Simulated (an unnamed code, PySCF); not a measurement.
Process, species as SMILES: C=CCN(C)[SiH3] + 6 [H][H] (H2) -> 4 C (CH4) + N (NH3) + [SiH4] (SiH4)
Geometries: B3LYP-D3(BJ)/def2-TZVP minima from the unnamed code, one conformer each, not searched for the lowest.
Geometry of the first species:
SMILES: [SiH3]N(C)CC=C
```xyz
17

C      2.9907     0.4492    -0.0454
C      1.7858     0.4546    -0.5984
C      0.7207    -0.5713    -0.3350
N     -0.5072     0.0260     0.1792
C     -0.3889     0.5717     1.5219
Si    -2.0444    -0.4195    -0.4553
H      3.7277     1.2084    -0.2740
H      3.2854    -0.3241     0.6557
H      1.5051     1.2469    -1.2869
H      0.4866    -1.0848    -1.2725
H      1.1110    -1.3329     0.3558
H      0.4115     1.3144     1.5699
H     -0.1685    -0.2044     2.2686
H     -1.3188     1.0631     1.8103
H     -2.5980    -1.7002     0.0740
H     -3.0139     0.6488    -0.1172
H     -1.9063    -0.5695    -1.9227
```

Wanted: energy of full hydrogenation (enthalpy at 298 K, with B3LYP-D3(BJ) rigid-rotor harmonic-oscillator terms from PySCF), in kJ/mol. Correlated levels leave the core frozen unless marked. Spin-orbit coupling is left out. No relativistic terms. Basis-set limits of correlation are two-point, X^-3; Hartree-Fock from the larger set.

| level | program | energy of full hydrogenation (kJ/mol) |
|---|---|---|
| SVWN5/def2-TZVPD | unnamed code | … |
| BLYP-D3(BJ)/def2-TZVPD | unnamed code + dftd3 | -342.5 |
| BLYP-D4/def2-TZVPD | unnamed code + dftd4 | -336.0 |
| BLYP/def2-TZVPD | unnamed code | -386.7 |
| revPBE-D4/def2-TZVPD | unnamed code + dftd4 | -328.5 |
| r2SCAN/def2-TZVPD | unnamed code | -380.3 |
| B3LYP/def2-TZVPD | unnamed code | … |
| PBE0/def2-QZVPP | unnamed code | -416.9 |
| wB97M-V/def2-TZVPD | unnamed code | … |
| RPA@PBE/cc-pV(Q+d)Z | unnamed code | … |
| CCSD/cc-pV(Q+d)Z | unnamed code | -392.9 |
| CCSD(T)/CBS(cc-pV(T+d)Z,cc-pV(Q+d)Z) | unnamed code | -370.1 |

Q: What belongs in the gaps?

A: 
- SVWN5/def2-TZVPD, energy of full hydrogenation (kJ/mol): -376.2
- B3LYP/def2-TZVPD, energy of full hydrogenation (kJ/mol): -404.7
- wB97M-V/def2-TZVPD, energy of full hydrogenation (kJ/mol): -374.6
- RPA@PBE/cc-pV(Q+d)Z, energy of full hydrogenation (kJ/mol): -357.3
